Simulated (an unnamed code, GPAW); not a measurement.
# 1T-TiSTe monolayer in an electric field, part 2 of 3

How does 1T-TiSTe monolayer screen a perpendicular field?

GPAW 26.7.0 and the unnamed code; unnamed-code plane waves; layer without images along its normal, relaxation of atoms and in-plane cell (the session's first sound run).

So far. Step 2 (Relaxation): The relaxation lowered the energy of the cell by 0.168 eV.

## 3. Plane waves, PBE

The work function is the vacuum plateau of the electrostatic potential less the Fermi level; a dipole layer lets the two faces have plateaus of their own.

This step: GPAW, PAW setups; slab in vacuum (GPAW 26.7.0).

The cell differs from the one that the last finished run ended in (c 30.543 → 17.108 Å).

The input, run.py:

```python
import json
import numpy as np
from ase import Atoms
from gpaw import GPAW, PW

slab = Atoms(
    ['Te', 'Ti', 'S'],
    positions=[
        [1.79850, 1.03836, 7.00000],
        [-0.00000, 0.00000, 8.89661],
        [-0.00000, 2.07673, 10.10814]],
    cell=[[3.597, -0.0, 0.0], [-1.7985, 3.11509, -0.0], [0.0, -0.0, 17.1081]],
    pbc=[True, True, False])

slab.calc = GPAW(mode=PW(400), xc='PBE', kpts={'size': (9, 9, 1), 'gamma': True},
                 occupations={'name': 'fermi-dirac', 'width': 0.05}, nbands='140%',
                 convergence={'density': 1e-05}, maxiter=200,
                 poissonsolver={'dipolelayer': 'xy'},
                 symmetry={'tolerance': 1e-3}, txt='slab.txt')
result = {}
energy = slab.get_potential_energy()
fermi = slab.calc.get_fermi_level()
v = slab.calc.get_electrostatic_potential().mean((0, 1)) - fermi
n = slab.calc.get_pseudo_density().mean((0, 1))
L = slab.cell[2, 2]
z = np.arange(len(v)) * L / len(v)
low, high = slab.positions[:, 2].min(), slab.positions[:, 2].max()
below, above = np.interp([low - 4.8, high + 4.8], z, v)
slopes = [np.interp(x, z, np.gradient(v, z)) for x in (low - 4.8, high + 4.8)]
eps = np.array([[slab.calc.get_eigenvalues(k, s) for k in range(len(slab.calc.get_ibz_k_points()))]
                for s in range(slab.calc.get_number_of_spins())]) - fermi
top, bottom = eps[eps < 0].max(), eps[eps > 0].min()
dipole = slab.get_dipole_moment()[2]
print(f'energy {energy:.4f} eV, Fermi level {fermi:.4f} eV, dipole {dipole:.5f} e A')
print(f'potential 4.8 A off the faces, from the Fermi level: lower {below:.4f} eV, upper {above:.4f} eV')
print(f'slope of the potential there: lower {slopes[0]:.5f}, upper {slopes[1]:.5f} eV/A')
print(f'nearest levels on the mesh: {top:.4f} and {bottom:.4f} eV')
print('magnetic moment', round(slab.get_magnetic_moment(), 3))
result.update(energy=energy, fermi=fermi, dipole=dipole, below=below, above=above, slopes=slopes, edges=[top, bottom],
              z=z.tolist(), v=v.tolist(), n=n.tolist(), positions=slab.positions.tolist(),
              forces=slab.get_forces(apply_constraint=False).tolist(), moments=slab.get_magnetic_moments().tolist())
json.dump(result, open('result.json', 'w'))
```

On the command line:

```sh
$ OMP_NUM_THREADS=1 OPENBLAS_NUM_THREADS=1 python run.py
```

What it wrote:

```text
energy -16.9679 eV, Fermi level -0.7533 eV, dipole -0.02427 e A
potential 4.8 A off the faces, from the Fermi level: lower 4.7045 eV, upper 5.0924 eV
slope of the potential there: lower -0.00021, upper -0.00002 eV/A
nearest levels on the mesh: -0.1245 and 0.0459 eV
magnetic moment 0.0
```

This step gave:

```yaml
dipole_along_the_normal: -0.02427 e·Å
levels_nearest_the_fermi_level_on_the_mesh: -0.1245, 0.04589 eV from the Fermi level
upper_work_function: 5.092 eV
lower_work_function: 4.704 eV
```

Electrostatic potential energy of an electron (without an applied field's), less the Fermi level, planar mean against z:

z (Å), electrostatic potential energy of an electron (without an applied field's), less the Fermi level, planar mean (eV) and a bar from the least value:
```
        0        4.9 ##############################
        1        4.7 ##############################
        2        4.7 ##############################
        3        4.7 ##############################
        4        4.7 ##############################
        5        4.5 #############################
        6        0.9 #########################
        7      -19.7 
        8       -2.8 ####################
        9      -12.9 ########
       10      -14.5 ######
       11        2.6 ###########################
       12        5.0 ##############################
       13        5.1 ##############################
       14        5.1 ##############################
       15        5.1 ##############################
       16        5.1 ##############################
       17        5.0 ##############################
```

Pseudo valence density, planar mean against z:

```
z (Å)  pseudo valence density, planar mean (e/Å³)
 0.00                                           0
 0.43                                           0
 0.86                                      1.1e-6
 1.28                                      1.4e-6
 1.92                                           0
 2.35                                      4.7e-6
 2.78                                      1.8e-5
 3.21                                      6.3e-5
 3.64                                      2.1e-4
 4.06                                      7.2e-4
 4.49                                     0.00240
 4.92                                     0.00811
 5.56                                      0.0485
 5.99                                       0.142
 6.42                                       0.284
 6.84                                       0.143
 7.27                                       0.235
 7.70                                       0.320
 8.13                                       0.282
 8.77                                        1.03
 9.20                                       0.852
 9.62                                       0.480
10.05                                       0.351
10.48                                       0.335
10.91                                       0.163
11.33                                      0.0481
11.98                                     0.00622
12.40                                     0.00158
12.83                                      4.1e-4
13.26                                      1.1e-4
13.69                                      2.8e-5
14.11                                      7.6e-6
14.54                                      2.5e-6
14.97                                           0
15.61                                           0
16.04                                           0
16.47                                           0
16.89                                           0
```

The potential is flat to 2.1e-4 eV/Å where it is read, so the vacuum is wide enough. The geometry is the other program's minimum; here the largest force on a free atom is 0.042 eV/Å.

## 4. Field on

A uniform field along the normal polarises the slab; the atoms stay fixed, so this is the electronic response alone.

Edit run.py of step 3 so:

```diff
@@ -4,2 +4,3 @@
 from gpaw import GPAW, PW
+from gpaw.external import ConstantElectricField
 
@@ -18,2 +19,3 @@
                  poissonsolver={'dipolelayer': 'xy'},
+                 external=ConstantElectricField(-0.2, [0, 0, 1]),
                  symmetry={'tolerance': 1e-3}, txt='slab.txt')
```

What it wrote:

```text
energy -16.9793 eV, Fermi level -0.7351 eV, dipole -0.09048 e A
potential 4.8 A off the faces, from the Fermi level: lower 4.1377 eV, upper 5.5990 eV
slope of the potential there: lower -0.00013, upper -0.00000 eV/A
nearest levels on the mesh: -0.1171 and 0.0432 eV
magnetic moment 0.0
```

This step gave:

```yaml
dipole_along_the_normal: -0.09048 e·Å
levels_nearest_the_fermi_level_on_the_mesh: -0.1171, 0.04322 eV from the Fermi level
potential_below_the_slab_the_applied_field_s_own_ramp_left_out: 4.138 eV from the Fermi level
potential_above_the_slab_the_applied_field_s_own_ramp_left_out: 5.599 eV from the Fermi level
```

The electrostatic potential energy of an electron (without an applied field's), less the Fermi level, planar mean by z:

z (Å), electrostatic potential energy of an electron (without an applied field's), less the Fermi level, planar mean (eV) and a bar from the least value:
```
      0.0        4.9 #############################
      0.5        4.1 ############################
      1.0        4.1 ############################
      1.5        4.1 ############################
      2.0        4.1 ############################
      2.5        4.1 ############################
      3.0        4.1 ############################
      3.5        4.1 ############################
      4.0        4.1 ############################
      4.5        4.1 ############################
      5.0        3.9 ############################
      5.5        3.2 ###########################
      6.0        0.4 ########################
      6.5       -9.1 #############
      7.0      -20.0 
      7.5       -9.7 ############
      8.0       -2.9 ####################
      8.5       -7.9 ##############
      9.0      -12.8 ########
      9.5       -7.8 ##############
     10.0      -14.2 #######
     10.5       -5.3 #################
     11.0        3.0 ###########################
     11.5        5.1 #############################
     12.0        5.5 ##############################
     12.5        5.6 ##############################
     13.0        5.6 ##############################
     13.5        5.6 ##############################
     14.0        5.6 ##############################
     14.5        5.6 ##############################
     15.0        5.6 ##############################
     15.5        5.6 ##############################
     16.0        5.6 ##############################
     16.5        5.6 ##############################
     17.0        5.1 #############################
```

Force by atom:

```
atom  x (eV/Å)  y (eV/Å)  z (eV/Å)    size
 Te1    0.0000    0.0000   -0.0109  0.0109
 Ti2    0.0000    0.0000   -0.0608  0.0608
  S3    0.0000    0.0000    0.0711  0.0711
```

The dipole is now -0.0905 e Å, against -0.024 in the run without a field.

## 5. In a field

Edit run.py of step 4 so:

```diff
@@ -19,3 +19,3 @@
                  poissonsolver={'dipolelayer': 'xy'},
-                 external=ConstantElectricField(-0.2, [0, 0, 1]),
+                 external=ConstantElectricField(-0.1, [0, 0, 1]),
                  symmetry={'tolerance': 1e-3}, txt='slab.txt')
```

What it wrote:

```text
energy -16.9719 eV, Fermi level -0.7439 eV, dipole -0.05726 e A
potential 4.8 A off the faces, from the Fermi level: lower 4.4204 eV, upper 5.3452 eV
slope of the potential there: lower -0.00017, upper -0.00001 eV/A
nearest levels on the mesh: -0.1208 and 0.0446 eV
magnetic moment 0.0
```

This step gave:

- dipole along the normal: -0.05726 e·Å
- levels nearest the Fermi level on the mesh: -0.1208, 0.04456 eV from the Fermi level
- potential below the slab, the applied field's own ramp left out: 4.420 eV from the Fermi level
- potential above the slab, the applied field's own ramp left out: 5.345 eV from the Fermi level

The electrostatic potential energy of an electron (without an applied field's), less the Fermi level, planar mean by z:

z (Å), electrostatic potential energy of an electron (without an applied field's), less the Fermi level, planar mean (eV) and a bar from the least value:
```
      0.0        4.9 #############################
      0.5        4.4 #############################
      1.0        4.4 #############################
      1.5        4.4 #############################
      2.0        4.4 #############################
      2.5        4.4 #############################
      3.0        4.4 #############################
      3.5        4.4 #############################
      4.0        4.4 #############################
      4.5        4.4 #############################
      5.0        4.2 #############################
      5.5        3.5 ############################
      6.0        0.7 ########################
      6.5       -8.9 #############
      7.0      -19.9 
      7.5       -9.6 ############
      8.0       -2.8 ####################
      8.5       -7.9 ##############
      9.0      -12.8 ########
      9.5       -7.9 ##############
     10.0      -14.3 #######
     10.5       -5.5 #################
     11.0        2.8 ###########################
     11.5        4.8 #############################
     12.0        5.2 ##############################
     12.5        5.3 ##############################
     13.0        5.3 ##############################
     13.5        5.3 ##############################
     14.0        5.3 ##############################
     14.5        5.3 ##############################
     15.0        5.3 ##############################
     15.5        5.3 ##############################
     16.0        5.3 ##############################
     16.5        5.3 ##############################
     17.0        5.0 ##############################
```

Force by atom:

```
atom  x (eV/Å)  y (eV/Å)  z (eV/Å)    size
 Te1    0.0000    0.0000   -0.0082  0.0082
 Ti2    0.0000    0.0000   -0.0488  0.0488
  S3    0.0000    0.0000    0.0564  0.0564
```

The dipole is now -0.0573 e Å, against -0.024 in the run without a field.

## 6. Field on

Edit run.py of step 5 so:

```diff
@@ -19,3 +19,3 @@
                  poissonsolver={'dipolelayer': 'xy'},
-                 external=ConstantElectricField(-0.1, [0, 0, 1]),
+                 external=ConstantElectricField(-0.05, [0, 0, 1]),
                  symmetry={'tolerance': 1e-3}, txt='slab.txt')
```

What it wrote:

```text
energy -16.9695 eV, Fermi level -0.7485 eV, dipole -0.04064 e A
potential 4.8 A off the faces, from the Fermi level: lower 4.5623 eV, upper 5.2187 eV
slope of the potential there: lower -0.00019, upper -0.00002 eV/A
nearest levels on the mesh: -0.1227 and 0.0452 eV
magnetic moment 0.0
```

## 7. Field on

Edit run.py of step 6 so:

```diff
@@ -19,3 +19,3 @@
                  poissonsolver={'dipolelayer': 'xy'},
-                 external=ConstantElectricField(-0.05, [0, 0, 1]),
+                 external=ConstantElectricField(0.05, [0, 0, 1]),
                  symmetry={'tolerance': 1e-3}, txt='slab.txt')
```

What it wrote:

```text
energy -16.9672 eV, Fermi level -0.7584 eV, dipole -0.00738 e A
potential 4.8 A off the faces, from the Fermi level: lower 4.8470 eV, upper 4.9664 eV
slope of the potential there: lower -0.00024, upper -0.00003 eV/A
nearest levels on the mesh: -0.1264 and 0.0465 eV
magnetic moment 0.0
```

Table of electrostatic potential energy of an electron (without an applied field's), less the Fermi level, planar mean by z:

```
z (Å)  electrostatic potential energy of an electron (without an applied field's), less the Fermi level, planar mean (eV)
    0                                                                                                                4.91
    1                                                                                                                4.85
    2                                                                                                                4.85
    3                                                                                                                4.85
    4                                                                                                                4.83
    5                                                                                                                4.61
    6                                                                                                                1.00
    7                                                                                                               -19.6
    8                                                                                                               -2.75
    9                                                                                                               -12.9
   10                                                                                                               -14.6
   11                                                                                                                2.49
   12                                                                                                                4.87
   13                                                                                                                4.96
   14                                                                                                                4.97
   15                                                                                                                4.97
   16                                                                                                                4.97
   17                                                                                                                4.93
```

## 8. Field on

Edit run.py of step 7 so:

```diff
@@ -19,3 +19,3 @@
                  poissonsolver={'dipolelayer': 'xy'},
-                 external=ConstantElectricField(0.05, [0, 0, 1]),
+                 external=ConstantElectricField(0.1, [0, 0, 1]),
                  symmetry={'tolerance': 1e-3}, txt='slab.txt')
```

What it wrote:

```text
energy -16.9673 eV, Fermi level -0.7636 eV, dipole 0.00926 e A
potential 4.8 A off the faces, from the Fermi level: lower 4.9901 eV, upper 4.8406 eV
slope of the potential there: lower -0.00026, upper -0.00003 eV/A
nearest levels on the mesh: -0.1283 and 0.0472 eV
magnetic moment 0.0
```

The electrostatic potential energy of an electron (without an applied field's), less the Fermi level, planar mean by z:

z (Å), electrostatic potential energy of an electron (without an applied field's), less the Fermi level, planar mean (eV) and a bar from the least value:
```
      0.0        4.9 ##############################
      0.5        5.0 ##############################
      1.0        5.0 ##############################
      1.5        5.0 ##############################
      2.0        5.0 ##############################
      2.5        5.0 ##############################
      3.0        5.0 ##############################
      3.5        5.0 ##############################
      4.0        5.0 ##############################
      4.5        4.9 ##############################
      5.0        4.7 ##############################
      5.5        4.0 #############################
      6.0        1.1 #########################
      6.5       -8.5 ##############
      7.0      -19.6 
      7.5       -9.4 ############
      8.0       -2.7 #####################
      8.5       -7.9 ##############
      9.0      -12.9 ########
      9.5       -8.1 ##############
     10.0      -14.6 ######
     10.5       -5.8 #################
     11.0        2.4 ###########################
     11.5        4.3 #############################
     12.0        4.7 ##############################
     12.5        4.8 ##############################
     13.0        4.8 ##############################
     13.5        4.8 ##############################
     14.0        4.8 ##############################
     14.5        4.8 ##############################
     15.0        4.8 ##############################
     15.5        4.8 ##############################
     16.0        4.8 ##############################
     16.5        4.8 ##############################
     17.0        4.9 ##############################
```

The dipole is now 0.00926 e Å, against -0.024 in the run without a field.

[end of part 2 of 3]

[Logs are printed without paths, hosts, clocks, repeated set-up lines and the standing remarks that a program may print on its own settings, such as how far it seeks lower states.]

[Hosts, paths, dates, database ids (printed as entryN), source tags and the programs' standing remarks are cut or masked in the printed files.]
